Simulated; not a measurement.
# Al2Se2 monolayer in a perpendicular field, part 2 of 2

Aim: how the Al2Se2 monolayer screens a field along its normal, and what the field does to its bands. A positive field points along +c.

Plane-wave DFT, PBE-D3(BJ), built-in PAW (set soft_1); PAW set soft_1.

So far. Step 2 (Relaxing the slab): The lattice constant a goes from 3.806 to 3.733 Å.

## (3) Single point, field 0

A sawtooth potential applies the field, turning back in the middle of the vacuum. With the dipole correction the typed value is the field outside the slab. The induced dipole is small, so the SCF threshold is tight.

The cell differs from the one that the last finished run ended in (c 40.040 → 22.913 Å).

input.yaml reads:

```yaml
crystal:
  lattice:
    - [3.7333694476, 0.0, 0.0]
    - [-1.8666847238, 3.2331927833, 0.0]
    - [0.0, 0.0, 22.9134526071]
  atoms:
    - { symbol: Se, position: [0.3333333333, 0.6666666667, 0.3927823604] }
    - { symbol: Al, position: [0.0, 0.0, 0.4440314936] }
    - { symbol: Al, position: [0.0, 0.0, 0.5559685064] }
    - { symbol: Se, position: [0.3333333333, 0.6666666667, 0.6072176396] }
kpoints:
  mp_grid: { grid: [12, 12, 1] }
  band_path:
    path: [[0, 0, 0], [0.5, 0, 0], [0.33333333, 0.33333333, 0], [0, 0, 0]]
    npoints: 16
hamiltonian:
  xc: pbe
  dispersion: d3bj
  pseudopotentials: { kind: paw, paw: { folder: soft_1 } }
scf:
  occupations: { method: fermi_dirac, width: 0.02585 }
  convergence: { dr2_threshold: 1.0e-10 }
efield:
  axis: 3
  dipole_correction: true
  ramp_position: 0.97
  ramp_width: 0.06
  amplitude: 0
output:
  dos: { projected: true, e_range: [-6, 5] }
  write_potential: true
  write_density: true
  volumetric_format: npy
  elf: true
```

Run with:

```sh
> dft run input.yaml --threads 2 --pin off --max-ram 3072MiB --backend cpu --events-out ev --progress --plain --runs-dir out
```

Numbers of over 12 decimals in the logs are rounded to 6 here.

Log:

```text
[...]
Crystal: 4 atoms, lattice volume = 276.581 Å³
Basis set: ecut = 420 eV, 5429 PW (Γ)
Bands: 23, of which v1, the nominal top of the filled ones, is band 19 counted from 1 (18 counted from 0)
Symmetry: 6 space group operations
k-points: 19 of 144 (time reversal used)
[...]
SCF iter   1: F=—  HF=-12017.229206 eV  |F-HF|=—  |Δ(HF+E_count)|=         —  Δρ=1.97e-2  dr2=1.31e0  ethr=3.10e-3  p=0.000 e·Å  D=3.66e-14 V/Å  ΔV_dip=-0.00 eV  dr2_dipole=2.47e-8  V_vac-E_F(+/−)=5.82/5.82 eV  ⟨swp⟩=8.5  Hψ=2484  notcnv=0
efield: sawtooth ramp at fractional position 0.9700 (set: `efield.ramp_position`, or a place that a band, a saddle search or an elastic batch's reference lends), width 0.0600; the density the first Hamiltonian is built on has a dipole p = 0.000 e·Å; the dipole correction subtracts the counter field D = 3.66e-14 V/Å, which shifts the + side's vacuum level by -0.00 eV against the − side's; the planar-averaged density in the ramp window peaks in size at 3.3e-6 e/Å³
[...]
SCF iter   2: F=—  HF=-12016.976302 eV  |F-HF|=—  |Δ(HF+E_count)|=   2.53e-1  Δρ=9.97e-3  dr2=2.87e-1  ethr=3.10e-3  p=0.000 e·Å  D=4.50e-5 V/Å  ΔV_dip=-0.00 eV  dr2_dipole=7.24e-8  V_vac-E_F(+/−)=5.35/5.35 eV  ⟨swp⟩=2.7  Hψ=783  notcnv=0
[...]
SCF iter  11: F=-12016.923597 eV  HF=-12016.923597 eV  |F-HF|=6.91e-11  |Δ(HF+E_count)|=  6.91e-11  Δρ=9.26e-8  dr2=2.97e-11  ethr=1.00e-12  p=0.000 e·Å  D=7.26e-8 V/Å  ΔV_dip=-0.00 eV  dr2_dipole=2.02e-13  V_vac-E_F(+/−)=4.82/4.82 eV  ⟨swp⟩=4.5  Hψ=1411  notcnv=0
SCF 1 converged in 11 iterations: F = -12016.923597 eV  dr2 = 2.97e-11
[...]
NSCF: frozen V_eff on 49 k-points
efield: sawtooth ramp at fractional position 0.9700 (kept from the solve that this one continues, or follows in the run), width 0.0600; the density the first Hamiltonian is built on has a dipole p = 0.000 e·Å; the dipole correction subtracts the counter field D = 7.26e-8 V/Å, which shifts the + side's vacuum level by -0.00 eV against the − side's; the planar-averaged density in the ramp window peaks in size at 3.4e-6 e/Å³
WARN: The output density's exchange-correlation potential varies sharply where the density is thin. Do not read a vacuum level from v_tot or v_xc, or from such a field of the output density. On a cell that repeats whose density bears no net charge and no dipole along the vacuum's axis use v_es (v_loc + v_h of the components); under efield.dipole_correction with no amplitude use v_es + v_field, which holds any externa [...]
SCF converged after 11 iterations
Free energy (F): -12016.923597 eV
[...]
Internal energy: -12016.923597 eV  (E = F + TS)
E sigma→0 (E₀):  -12016.923597 eV
Fermi energy:    -0.947349 eV
Dipole field:    D = -0.000000 V/Å  (p = -0.000001 e·Å, saw-weighted, corrected)
Work function:   Φ+ = 4.8217 eV   Φ− = 4.8217 eV
Levels:          The Fermi level and band energies are counted from a zero that moves with the ramp; work functions are not
[...]
--- Band table (eV; the first three rows and the last of 19) ---
  k-point 0: bands = [... 15 lower, -2.6831, -2.6152, -2.6152, -2.1627, 1.0084, 1.6904, 3.1684, 3.1684]
  k-point 1: bands = [... 15 lower, -3.1058, -2.7869, -2.7122, -2.0737, 1.4428, 2.0876, 2.8175, 3.2978]
  k-point 2: bands = [... 15 lower, -3.9813, -3.0440, -2.9545, -2.0050, 1.7482, 2.0106, 3.2179, 3.4012]
  k-point 18: bands = [... 15 lower, -5.6195, -4.0880, -3.4402, -2.9416, 0.0806, 2.2641, 2.3202, 3.3232]
```

Run time: 14 s. Hardware: 2 threads of Arm Neoverse V1, shared host; peak memory 0.5 GiB; 28 s of CPU time.

Numbers from this step:

- dipole along the normal: -6.75e-7 e·Å
- gap along the path: 2.044 eV
- smallest direct gap along the path: 2.676 eV
- ionisation energy, upper face: 5.861 eV
- electron affinity, upper face: 3.818 eV
- gap, the smaller of path and mesh: 2.044 eV

Running mean over a fixed 2.7 Å (it still follows the layers) of the planar mean; the ramp of the sawtooth is left out. The electron's electrostatic potential energy less the Fermi level by z:

```
z (Å)  electron's electrostatic potential energy less the Fermi level (eV)
    4                                                                 4.82
    5                                                                 4.82
    6                                                                 4.78
    7                                                                 4.01
    8                                                                 1.20
    9                                                                -2.24
   10                                                                -2.91
   11                                                                -1.36
   12                                                                -1.48
   13                                                                -3.04
   14                                                                -2.01
   15                                                                 1.51
   16                                                                 4.18
   17                                                                 4.79
   18                                                                 4.82
   19                                                                 4.82
```

The density of states has structure finer than the step of the table below, so its rows give means over 0.25 eV, whole bins alone (the curve runs from -6 to 2.99 eV). Peaks (eV: height): -5.890: 3.81, -4.100: 12.1, -3.270: 6.50, -2.720: 10.2, -1.920: 7.82, -1.070: 6.90, 1.310: 2.79.

Table of density of states by energy, zero at the Fermi level of the run, which the smearing sets inside the gap; means over each step:

energy (eV), density of states (states/eV a cell) and a bar:
```
    -5.75        1.3 #######
    -5.50        0.7 ####
    -5.25        0.6 ###
    -5.00        0.5 ###
    -4.75        0.8 ####
    -4.50        1.2 ######
    -4.25        2.7 ##############
    -4.00        4.6 ########################
    -3.75        1.6 ########
    -3.50        2.5 #############
    -3.25        4.9 #########################
    -3.00        3.9 ####################
    -2.75        5.8 ##############################
    -2.50        2.9 ###############
    -2.25        1.6 ########
    -2.00        2.7 ##############
    -1.75        2.3 ############
    -1.50        1.2 ######
    -1.25        1.7 #########
    -1.00        1.5 #######
    -0.75        0.0 
    -0.50        0.0 
    -0.25        0.0 
     0.00        0.0 
     0.25        0.0 
     0.50        0.0 
     0.75        0.0 
     1.00        0.4 ##
     1.25        2.4 ############
     1.50        1.4 #######
     1.75        1.0 #####
     2.00        0.7 ####
     2.25        1.1 ######
     2.50        1.6 ########
     2.75        1.8 #########
```

Projected DOS per atom over height of the atomic layer and energy from the Fermi level. Layers: Se Al Al Se from below.

Values in states/eV, 22 rows by 4 columns, each cell a mean:
```
0.25 0.58 0.58 0.25
0.18 0.44 0.44 0.18
0.10 0.25 0.25 0.10
0.21 0.38 0.38 0.21
0.30 0.44 0.44 0.30
0.00 0.00 0.00 0.00
0.00 0.00 0.00 0.00
0.00 0.00 0.00 0.00
0.00 0.00 0.00 0.00
0.25 0.12 0.12 0.25
0.54 0.39 0.39 0.54
0.55 0.56 0.56 0.55
0.68 0.26 0.26 0.68
1.51 0.26 0.26 1.51
1.80 0.40 0.40 1.80
1.51 0.46 0.46 1.51
0.62 0.30 0.30 0.62
1.28 0.67 0.67 1.28
0.36 0.17 0.17 0.36
0.18 0.08 0.08 0.18
0.21 0.11 0.11 0.21
0.50 0.32 0.32 0.50
```
Columns: height of the atomic layer (Å) from 9 to 13.9 (not evenly spaced); rows upwards: energy from the Fermi level (eV) from -5.96 to 2.95.

Electronic bands along the path, in eV, zero at the Fermi level of the run, which the smearing sets inside the gap:

```
  point  band 16  band 17  band 18  band 19  band 20  band 21  band 22  band 23
      Γ    -1.74    -1.67    -1.67    -1.22     1.96     2.64     4.12     4.12
halfway    -3.30    -2.40    -2.30    -1.09     1.93     2.87     4.07     4.24
      M    -2.90    -2.78    -2.73    -2.02     1.00     2.13     2.91     3.23
halfway    -3.80    -3.35    -2.60    -1.95     1.32     2.90     3.41     3.88
      K    -4.67    -3.14    -2.49    -1.99     1.03     3.21     3.27     4.27
halfway    -3.18    -3.05    -2.87    -1.11     2.33     3.44     3.67     4.46
      Γ    -1.74    -1.67    -1.67    -1.22     1.96     2.64     4.12     4.12
```

Valence density in the ca plane at fractional y = 0.667, with atoms of Se within 0.2 Å of it. It is the smooth field of the valence electrons, not physical close to the nuclei.

Ten steps, logarithmic in the rise over the least value, from '0' (0 e/Å³) to '9' (41 e/Å³), each cell a mean:
```
00000000000000000000000000000000000000000000
00000000000000000000000000000000000000000000
00000000000000000000000000000000000000000000
00000000000000000001111100000000111100000000
00000000000000000012332100000001233210000000
00000000000000000014774110000001268521000000
00000000000000000025995210000001389721000000
00000000000000000013663100000001257521000000
00000000000000000011222100000001122210000000
00000000000000000000111100000000111100000000
```
Columns run along c (16.0 Å, from fractional 0.07 to 0.77 of the cell), rows up along a (3.7 Å). Atoms in or near the plane, at fractional coordinates: Se at (0.39, 0.33), Se at (0.61, 0.33).

Electrostatic potential energy in the ca plane at fractional y = 0.667, with atoms of Se within 0.2 Å of it. With pseudopotentials it is smooth inside the atoms' cores, unlike the true potential.

Ten even steps from '0' (-17 eV) to '9' (4 eV), each cell a mean:
```
99999999999999999999876556788755678899999999
99999999999999999999886556788655678999999999
99999999999999999998877666888766678899999999
99999999999999999986546677888877654689999999
99999999999999999961001588999887300048999999
99999999999999999830660279999985047307999999
99999999999999999822992179999984079606999999
99999999999999999840540378999985036217999999
99999999999999999972002678899887300158999999
99999999999999999987666677888876666789999999
```
Columns run along c (16.0 Å, from fractional 0.07 to 0.77 of the cell; values clipped at the 3rd and 97th percentile), rows up along a (3.7 Å). Atoms in or near the plane, at fractional coordinates: Se at (0.39, 0.33), Se at (0.61, 0.33).

ELF in the ca plane at fractional y = 0.667, with atoms of Se within 0.2 Å of it. It is the smooth field of the valence electrons, not physical close to the nuclei.

Ten even steps from '0' (0.00) to '9' (0.88), each cell a mean:
```
00000000000000000012345534676434554321000000
00000000000000000000123334787533321100000000
00000000000000000123456544566435665432100000
00000000000000013578888853333347888876421000
00000000000000146899888863111247888899752100
00000000000001358998446763000157753799964100
00000000000001368997215763000157731599974200
00000000000001258998557863000157854799863100
00000000000000136899888863111247888898742000
00000000000000013567888753343347888775310000
```
Columns run along c (16.0 Å, from fractional 0.07 to 0.77 of the cell), rows up along a (3.7 Å). Atoms in or near the plane, at fractional coordinates: Se at (0.39, 0.33), Se at (0.61, 0.33).

The gap is 2.04 eV, with the valence edge 5.86 eV and the conduction edge 3.82 eV under the upper vacuum level.

## (4) Single point, field 0.1 V/Å

Changes to input.yaml since step 3:

```diff
@@ -25,7 +25,6 @@
   dipole_correction: true
-  ramp_position: 0.97
-  ramp_width: 0.06
-  amplitude: 0
+  ramp_position: 0.952
+  ramp_width: 0.096
+  amplitude: 0.1
 output:
-  dos: { projected: true, e_range: [-6, 5] }
   write_potential: true
@@ -33,2 +32 @@
   volumetric_format: npy
-  elf: true
```

Log:

```text
[...]
Crystal: 4 atoms, lattice volume = 276.581 Å³
Basis set: ecut = 420 eV, 5429 PW (Γ)
Bands: 23, of which v1, the nominal top of the filled ones, is band 19 counted from 1 (18 counted from 0)
Symmetry: 6 space group operations
k-points: 19 of 144 (time reversal used)
[...]
--- Band table (eV; the first three rows and the last of 19) ---
  k-point 0: bands = [... 15 lower, -2.6916, -2.6077, -2.6077, -2.1633, 1.0064, 1.6908, 3.1458, 3.1676]
  k-point 1: bands = [... 15 lower, -3.0998, -2.7948, -2.7053, -2.0742, 1.4402, 2.0880, 2.8121, 3.2654]
  k-point 2: bands = [... 15 lower, -3.9777, -3.0508, -2.9487, -2.0055, 1.7459, 2.0101, 3.2008, 3.3782]
  k-point 18: bands = [... 15 lower, -5.6176, -4.0898, -3.4394, -2.9421, 0.0800, 2.2634, 2.3194, 3.3225]
[key lines of the parts left out:]
SCF converged after 12 iterations
Free energy (F): -12016.925848 eV
Fermi energy:    -0.947913 eV
Dipole field:    D = 0.029453 V/Å  (p = 0.045019 e·Å, saw-weighted, corrected)
```

It took 15 s on 2 threads; peak memory 0.45 GiB; 29 s of CPU time.

The dipole is 0.0450 e·Å, and the gap 2.043 eV.

## (5) Atoms held, field -0.1 V/Å

Changes to input.yaml since step 4:

```diff
@@ -27,3 +27,3 @@
   ramp_width: 0.096
-  amplitude: 0.1
+  amplitude: -0.1
 output:
```

Log:

```text
[...]
Crystal: 4 atoms, lattice volume = 276.581 Å³
Basis set: ecut = 420 eV, 5429 PW (Γ)
Bands: 23, of which v1, the nominal top of the filled ones, is band 19 counted from 1 (18 counted from 0)
Symmetry: 6 space group operations
k-points: 19 of 144 (time reversal used)
[...]
--- Band table (eV; the first three rows and the last of 19) ---
  k-point 0: bands = [... 15 lower, -2.6916, -2.6077, -2.6077, -2.1633, 1.0064, 1.6908, 3.1458, 3.1676]
  k-point 1: bands = [... 15 lower, -3.0998, -2.7948, -2.7053, -2.0742, 1.4402, 2.0880, 2.8121, 3.2654]
  k-point 2: bands = [... 15 lower, -3.9777, -3.0508, -2.9487, -2.0055, 1.7459, 2.0101, 3.2008, 3.3782]
  k-point 18: bands = [... 15 lower, -5.6176, -4.0898, -3.4394, -2.9421, 0.0801, 2.2634, 2.3194, 3.3225]
[key lines of the parts left out:]
SCF converged after 12 iterations
Free energy (F): -12016.925848 eV
Fermi energy:    -0.947913 eV
Dipole field:    D = -0.029453 V/Å  (p = -0.045019 e·Å, saw-weighted, corrected)
```

The job ended after 15 s (2 threads; peak memory 0.45 GiB).

The dipole is -0.0450 e·Å, and the gap 2.043 eV.

## (6) Response, atoms held

This step: plane-wave DFT, PBE-D3(BJ), built-in PAW (set soft_1); response to a field along the normal, atoms held; PAW set soft_1.

The dipoles give the slope, and the difference of two potentials shows where the field is screened.

Numbers from this step:

```yaml
equivalent_conductor_thickness_p_eps_0ae: 6.749 Å
distance_between_the_outer_atoms: 4.913 Å
```

Dipole of the cell against applied field:

```
applied field (V/Å)  dipole of the cell (e·Å)
            -0.1000                   -0.0450
             0.0000                   -6.8e-7
             0.1000                    0.0450
```

Local field over the applied field, running mean. From the potentials at -0.1 and 0.1 V/Å; running mean over 2.5 Å. Table of local field over applied field by z:

z (Å), local field over applied field and a bar:
```
      4.5      0.998 ##############################
      5.0      0.995 ##############################
      5.5      0.986 ##############################
      6.0      0.963 #############################
      6.5      0.906 ###########################
      7.0      0.793 #######################
      7.5      0.631 ##################
      8.0      0.452 ############
      8.5      0.280 ######
      9.0      0.153 ##
      9.5      0.103 
     10.0      0.098 
     10.5      0.107 
     11.0      0.136 #
     11.5      0.154 ##
     12.0      0.130 #
     12.5      0.104 
     13.0      0.098 
     13.5      0.107 
     14.0      0.170 ##
     14.5      0.308 #######
     15.0      0.483 #############
     15.5      0.661 ###################
     16.0      0.817 ########################
     16.5      0.919 ###########################
     17.0      0.969 #############################
     17.5      0.989 ##############################
     18.0      0.996 ##############################
     18.5      0.999 ##############################
```

Electrons, planar mean, per unit field. Table of induced electron density by z:

```
z (Å)  induced electron density (e/Å³ per V/Å)
  4.5                                   6.6e-6
  5.0                                   2.0e-5
  5.5                                   6.1e-5
  6.0                                   1.8e-4
  6.5                                   4.8e-4
  7.0                                  0.00119
  7.5                                  0.00256
  8.0                                  0.00360
  8.5                                  0.00186
  9.0                                   7.7e-4
  9.5                                   1.8e-4
 10.0                                 -0.00151
 10.5                                  -4.8e-4
 11.0                                   9.7e-4
 11.5                                  -1.3e-4
 12.0                                  -9.2e-4
 12.5                                   8.4e-4
 13.0                                  0.00133
 13.5                                  -3.7e-4
 14.0                                  -8.9e-4
 14.5                                 -0.00227
 15.0                                 -0.00357
 15.5                                 -0.00229
 16.0                                 -0.00103
 16.5                                  -4.0e-4
 17.0                                  -1.5e-4
 17.5                                  -5.1e-5
 18.0                                  -1.7e-5
 18.5                                  -5.4e-6
```

The smaller of the gaps on the path and on the k-mesh, counted as 0 under 0.03 eV. The gap stays at 2.04 eV for applied field from -0.1 to 0.1 V/Å.

By hand: between -0.1 and 0.1 V/Å the dipole changes by 0.09004 e·Å, a slope of 0.4502 e·Å²/V. A perfect conductor of thickness t has p = ε₀AEt, so t = 180.95 × 0.4502 / 12.071 = 6.75 Å (e/ε₀ = 180.95 V·Å, A in Å²).

The induced dipole is that of a conductor 6.75 Å thick.

## (7) Outcome

| Item | Value |
| --- | --- |
| gap without field | 2.04 eV |
| ionisation energy, upper face | 5.86 eV |
| electron affinity, upper face | 3.82 eV |
| equivalent conductor thickness, atoms held | 6.75 Å |

The induced dipole equals that of a perfect conductor 6.75 Å thick, while the outer atoms lie 4.91 Å apart; an out-of-plane ε follows only once a thickness t is chosen, by 1 − 1/ε = 6.75 Å / t. The gap stays within 0.01 eV of 2.04 eV over the fields run, up to 0.1 V/Å in size. Semilocal functionals give gaps that are too small, and excitons are not included. Spin-orbit coupling is left out.

[Logs are printed without paths, hosts, clocks, repeated set-up lines and the standing remarks that a program may print on its own settings, such as how far it seeks lower states.]

[Hosts, paths, dates, database ids (printed as entryN), source tags and the programs' standing remarks are cut or masked in the printed files.]

[Maps of the electrostatic potential energy from the program leave out the sawtooth potential of an applied field or a dipole correction, so their vacuum need not be flat; planar profiles and work functions include it.]

[The density of states shown here was stored with 400 of the rows of the run's finer table, so its peaks can read low, often by over a quarter, or be missed, and its means over a window can be off by a tenth or more.]
